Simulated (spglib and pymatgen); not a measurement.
Space group P6₃/mmc (No. 194); a = 3.682 Å, b = 3.682 Å, c = 13.793 Å, α = 90.00°, β = 90.00°, γ = 120.00°

```csv
atom,site,symmetry,x,y,z
Cs,2d,-6m2,0.6667,0.3333,0.2500
Nd,2a,-3m.,0.0000,0.0000,0.0000
O,4f,3m.,0.3333,0.6667,0.0854
```

Decompose the zone-centre vibrations into irreducible representations and say which are IR or Raman active.

Point group 6/mmm, 8 atoms in the primitive cell, 24 modes. Γ = A1g + 2B1g + E1g + 2E2g + 3A2u + 2B2u + 3E1u + 2E2u. Acoustic: A2u + E1u. IR active: 2A2u + 2E1u. Raman active: A1g + E1g + 2E2g. Silent: 2B1g + 2B2u + 2E2u. (Labels as in phonopy's character tables, standard setting.)

Coordinates from mp-553308 of the Materials Project (computed, not measured). Worked out with spglib and pymatgen to 0.01 Å.
